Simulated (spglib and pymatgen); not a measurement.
Space group P2₁2₁2₁ (No. 19); a = 5.582 Å, b = 6.001 Å, c = 10.054 Å, α = β = γ = 90.00°

| atom | site | symmetry | x | y | z |
|---|---|---|---|---|---|
| Na | 4a | 1 | 0.3457 | 0.1637 | 0.2842 |
| Na | 4a | 1 | 0.8833 | 0.1132 | 0.0824 |
| P | 4a | 1 | 0.1134 | 0.0568 | 0.5340 |
| P | 4a | 1 | 0.1531 | 0.6794 | 0.1166 |

In the conventional cell, repeated periodically, the Na atom at (0.8833, 0.1132, 0.0824) of the first cell is removed; no atom relaxes.

Q: What space group results, and how do the sites split?

A: Triclinic, point group 1 (order 1, from 4), Pearson symbol aP15. (No energy is implied.) Sites in one of the equivalent settings:

Space group P1 (No. 1); a = 5.5825 Å, b = 6.0008 Å, c = 10.0537 Å, α = 90.00°, β = 90.00°, γ = 90.00°

| atom | site | symmetry | x | y | z |
|---|---|---|---|---|---|
| Na | 1a | 1 | 0.8457 | 0.3363 | 0.7158 |
| Na | 1a | 1 | 0.6543 | 0.6637 | 0.2158 |
| Na | 1a | 1 | 0.3457 | 0.1637 | 0.2842 |
| Na | 1a | 1 | 0.1543 | 0.8363 | 0.7842 |
| Na | 1a | 1 | 0.1167 | 0.6132 | 0.4176 |
| Na | 1a | 1 | 0.3833 | 0.3868 | 0.9176 |
| Na | 1a | 1 | 0.6167 | 0.8868 | 0.5824 |
| P | 1a | 1 | 0.6134 | 0.4432 | 0.4660 |
| P | 1a | 1 | 0.8866 | 0.5568 | 0.9660 |
| P | 1a | 1 | 0.1134 | 0.0568 | 0.5340 |
| P | 1a | 1 | 0.3866 | 0.9432 | 0.0340 |
| P | 1a | 1 | 0.3469 | 0.3206 | 0.6166 |
| P | 1a | 1 | 0.1531 | 0.6794 | 0.1166 |
| P | 1a | 1 | 0.8469 | 0.1794 | 0.3834 |
| P | 1a | 1 | 0.6531 | 0.8206 | 0.8834 |

The structure is the DFT-relaxed one (GGA, GGA+U or r2SCAN) of Materials Project entry mp-7440. Analysis: spglib and pymatgen, 0.01 Å.
